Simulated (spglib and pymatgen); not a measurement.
# TbSbO4 in P-1

Space group P-1 (No. 2); a = 5.3662 Å, b = 7.4975 Å, c = 7.5954 Å, α = 80.91°, β = 88.18°, γ = 89.69°

```csv
atom,site,symmetry,x,y,z
Tb,2i,1,0.7346,0.6105,0.1342
Tb,2i,1,0.7859,0.1060,0.1571
Sb,2i,1,0.2379,0.8041,0.3364
Sb,2i,1,0.2757,0.3068,0.3365
O,2i,1,0.0876,0.3073,0.5640
O,2i,1,0.3851,0.5592,0.3287
O,2i,1,0.1326,0.0601,0.3319
O,2i,1,0.5974,0.1964,0.4335
O,2i,1,0.0385,0.8264,0.1157
O,2i,1,0.4916,0.3245,0.1137
O,2i,1,0.4731,0.1235,0.8160
O,2i,1,0.0108,0.3801,0.1694
```

Generate every atomic position in the conventional cell.

24 atoms, in fractional coordinates:

```tsv
atom	x	y	z
Tb	0.2654	0.3895	0.8658
Tb	0.7346	0.6105	0.1342
Tb	0.2141	0.8940	0.8429
Tb	0.7859	0.1060	0.1571
Sb	0.2379	0.8041	0.3364
Sb	0.7621	0.1959	0.6636
Sb	0.2757	0.3068	0.3365
Sb	0.7243	0.6932	0.6635
O	0.0876	0.3073	0.5640
O	0.9124	0.6927	0.4360
O	0.3851	0.5592	0.3287
O	0.6149	0.4408	0.6713
O	0.1326	0.0601	0.3319
O	0.8674	0.9399	0.6681
O	0.4026	0.8036	0.5665
O	0.5974	0.1964	0.4335
O	0.0385	0.8264	0.1157
O	0.9615	0.1736	0.8843
O	0.4916	0.3245	0.1137
O	0.5084	0.6755	0.8863
O	0.4731	0.1235	0.8160
O	0.5269	0.8765	0.1840
O	0.0108	0.3801	0.1694
O	0.9892	0.6199	0.8306
```

The structure is the DFT-relaxed one (GGA, GGA+U or r2SCAN) of Materials Project entry mp-1208460. Worked out with spglib and pymatgen to 0.01 Å.
